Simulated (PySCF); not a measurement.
C₄H₄Cl₂. Atoms are numbered in the order given.

```xyz
10

C      1.8187     0.4410     0.0000
C      0.4843     0.5564     0.0000
Cl    -0.2295     2.1635     0.0000
C     -0.4843    -0.5564     0.0000
C     -1.8187    -0.4410     0.0000
Cl     0.2295    -2.1635     0.0000
H      2.4550     1.3263     0.0000
H      2.2815    -0.5454     0.0000
H     -2.2815     0.5454     0.0000
H     -2.4550    -1.3263     0.0000
```

Coordinates come from a B3LYP-D3(BJ)/def2-SVP optimisation. The values are those of a single conformer.

Vertical ionisation energy (IE) and electron affinity (EA) in eV. Rows of orbital energies are one-electron estimates. Where ΔSCF, EOM or ADC give a negative EA the extra electron is unbound and the value depends on the basis.

```json
[
 {"level": "−ε(HOMO), −ε(LUMO), ωB97X/def2-TZVP (PySCF)", "IE": "9.54", "EA": "-0.46"},
 {"level": "−ε(HOMO), −ε(LUMO), PBE/def2-TZVP (PySCF)", "IE": "(withheld)", "EA": "(withheld)"}
]
```

Problem. Some entries are withheld; supply them. (An estimate is asked for; the answer gives what the named calculation found.)

Solution. 
- −ε(HOMO), −ε(LUMO), PBE/def2-TZVP (PySCF), IE: 6.27
- −ε(HOMO), −ε(LUMO), PBE/def2-TZVP (PySCF), EA: 2.51
